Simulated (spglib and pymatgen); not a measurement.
Total pair distribution g(r) of the ideal crystal, all pairs weighted alike, broadened by a Gaussian of σ = 0.08 Å:

```
r (Å) | g(r)
      1.6 |  0.00
      1.7 |  0.01
      1.8 | ## 0.20
      1.9 | ############ 1.16
      2.0 | ########################### 2.57
      2.1 | ############################## 2.90
      2.2 | ################## 1.69
      2.3 | #### 0.38
      2.4 |  0.02
      2.5 |  0.02
      2.6 | ### 0.27
      2.7 | ############ 1.12
      2.8 | ################### 1.86
      2.9 | ######################## 2.37
      3.0 | ################# 1.63
      3.1 | ########## 0.95
      3.2 | ##### 0.46
      3.3 | #### 0.34
      3.4 | ####### 0.67
      3.5 | ######### 0.89
      3.6 | ############ 1.12
      3.7 | ############### 1.45
      3.8 | ################ 1.54
      3.9 | ########## 0.95
      4.0 | ####### 0.70
      4.1 | ####### 0.70
      4.2 | ######### 0.87
      4.3 | ####### 0.71
      4.4 | ###### 0.55
      4.5 | ######### 0.86
      4.6 | ########### 1.11
      4.7 | ############# 1.25
      4.8 | ############### 1.43
      4.9 | ############## 1.37
      5.0 | ########### 1.05
      5.1 | ############ 1.12
      5.2 | ############# 1.22
      5.3 | ########## 0.94
      5.4 | ######## 0.73
      5.5 | ######## 0.77
      5.6 | ############ 1.12
      5.7 | ########### 1.04
      5.8 | ########### 1.07
      5.9 | ############### 1.46
      6.0 | ############### 1.46
```

Question: Pick the candidate that matches the pair distribution.
(A) SiO2, R-3, hexagonal axes (No. 148), a = b = 12.4918 Å, c = 7.1125 Å, α = β = 90.00°, γ = 120.00°
(B) Nb4O5, P4₂/nmc, origin choice 1 (No. 137), a = b = 6.7156 Å, c = 4.8418 Å, α = β = γ = 90.00°
(C) TiO2, Pbca (No. 61), a = 5.1491 Å, b = 9.1942 Å, c = 5.4591 Å, α = β = γ = 90.00°
(D) NbO2, I4₁/a, origin choice 1 (No. 88), a = b = 9.7758 Å, c = 6.0404 Å, α = β = γ = 90.00°

Answer: D, NbO2, I4₁/a, origin choice 1 (No. 88), a = b = 9.7758 Å, c = 6.0404 Å, α = β = γ = 90.00°

Other candidates: Nb4O5, DFT-relaxed, Materials Project mp-28212; TiO2, DFT-relaxed, Materials Project mp-1840; SiO2, DFT-relaxed, Materials Project mp-559550.

Structure: Materials Project mp-557057, relaxed with DFT. Worked out with spglib and pymatgen to 0.01 Å.
